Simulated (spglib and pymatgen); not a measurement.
**K3Cu2P4HO14 in P-1**

Space group P-1 (No. 2); a = 5.262 Å, b = 5.521 Å, c = 12.691 Å, α = 90.60°, β = 100.44°, γ = 117.17°

```tsv
atom	site	symmetry	x	y	z
K	1b	-1	0.0000	0.0000	0.5000
K	2i	1	0.2027	0.8498	0.0634
Cu	2i	1	0.9722	0.2265	0.2201
H	1h	-1	0.5000	0.5000	0.5000
P	2i	1	0.5863	0.5310	0.1590
P	2i	1	0.5593	0.2903	0.3519
O	2i	1	0.3465	0.4382	0.7106
O	2i	1	0.2525	0.3749	0.1232
O	2i	1	0.7290	0.3620	0.1268
O	2i	1	0.2876	0.1867	0.8763
O	2i	1	0.2338	0.1120	0.3097
O	2i	1	0.7426	0.1570	0.3307
O	2i	1	0.6331	0.3943	0.4708
```

Problem. Generate every atomic position in the conventional cell.

Solution. 24 atoms, in fractional coordinates:

```
atom       x       y       z
----  ------  ------  ------
K     0.0000  0.0000  0.5000
K     0.2027  0.8498  0.0634
K     0.7973  0.1502  0.9366
Cu    0.0278  0.7735  0.7799
Cu    0.9722  0.2265  0.2201
H     0.5000  0.5000  0.5000
P     0.4137  0.4690  0.8410
P     0.5863  0.5310  0.1590
P     0.4407  0.7097  0.6481
P     0.5593  0.2903  0.3519
O     0.3465  0.4382  0.7106
O     0.6535  0.5618  0.2894
O     0.2525  0.3750  0.1232
O     0.7475  0.6250  0.8768
O     0.2710  0.6380  0.8732
O     0.7290  0.3620  0.1268
O     0.2876  0.1867  0.8763
O     0.7124  0.8133  0.1237
O     0.2338  0.1120  0.3097
O     0.7662  0.8880  0.6903
O     0.2574  0.8430  0.6693
O     0.7426  0.1570  0.3307
O     0.3669  0.6057  0.5292
O     0.6331  0.3943  0.4708
```

The structure is the DFT-relaxed one (GGA, GGA+U or r2SCAN) of Materials Project entry mp-695887. Worked out with spglib and pymatgen to 0.01 Å.
